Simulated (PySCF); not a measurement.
Gas-phase reaction: 2 AuH = Au2 + H2

Computed with PySCF (xtb for GFN2) and rigid-rotor harmonic-oscillator thermochemistry at 1 bar. † marks an energy on the PBE0/def2-TZVP geometry and frequencies; other levels use their own. MP2 freezes the core. All species are closed-shell singlets. Au: scalar-relativistic def2 core potential, no spin-orbit coupling. MP2 isn't extrapolated to the basis-set limit; its ΔH°(298 K) is -63.1 kJ in def2-SVP and -66.2 kJ in def2-TZVPP. The harmonic model lacks anharmonicity and excited electronic states, which grow with temperature; levels with a mode under 35 cm⁻¹ are left out.

```json
[
 {"level": "BLYP/def2-TZVP†", "ΔE electronic, kJ": "-53", "ΔH°(298 K), kJ": "-51", "ΔS°(298 K), J/K": "-22", "ΔG°(1400 K), kJ": "-27"},
 {"level": "GFN2-xTB", "ΔE electronic, kJ": "66", "ΔH°(298 K), kJ": "66", "ΔS°(298 K), J/K": "-19", "ΔG°(1400 K), kJ": "87"},
 {"level": "HF/def2-TZVP†", "ΔE electronic, kJ": "-99", "ΔH°(298 K), kJ": "-97", "ΔS°(298 K), J/K": "-22", "ΔG°(1400 K), kJ": "-73"},
 {"level": "M06-2X/def2-TZVP†", "ΔE electronic, kJ": "-74", "ΔH°(298 K), kJ": "-72", "ΔS°(298 K), J/K": "-22", "ΔG°(1400 K), kJ": "-48"},
 {"level": "MP2/def2-TZVPP†", "ΔE electronic, kJ": "-68", "ΔH°(298 K), kJ": "-66", "ΔS°(298 K), J/K": "-22", "ΔG°(1400 K), kJ": "-42"},
 {"level": "PBE/def2-SVP", "ΔE electronic, kJ": "-35", "ΔH°(298 K), kJ": "-34", "ΔS°(298 K), J/K": "-21", "ΔG°(1400 K), kJ": "-11"},
 {"level": "PBE/def2-TZVP†", "ΔE electronic, kJ": "-47", "ΔH°(298 K), kJ": "-45", "ΔS°(298 K), J/K": "-22", "ΔG°(1400 K), kJ": "-21"},
 {"level": "PBE0/def2-QZVP†", "ΔE electronic, kJ": "-56", "ΔH°(298 K), kJ": "-54", "ΔS°(298 K), J/K": "-22", "ΔG°(1400 K), kJ": "-30"},
 {"level": "PBE0/def2-SVP†", "ΔE electronic, kJ": "-50", "ΔH°(298 K), kJ": "-48", "ΔS°(298 K), J/K": "-22", "ΔG°(1400 K), kJ": "-24"},
 {"level": "ωB97X-V/def2-TZVP†", "ΔE electronic, kJ": "-65", "ΔH°(298 K), kJ": "-63", "ΔS°(298 K), J/K": "-22", "ΔG°(1400 K), kJ": "-39"}
]
```
ΔH° is lowest at HF/def2-TZVP† and highest at GFN2-xTB. No reference value is set beside these.
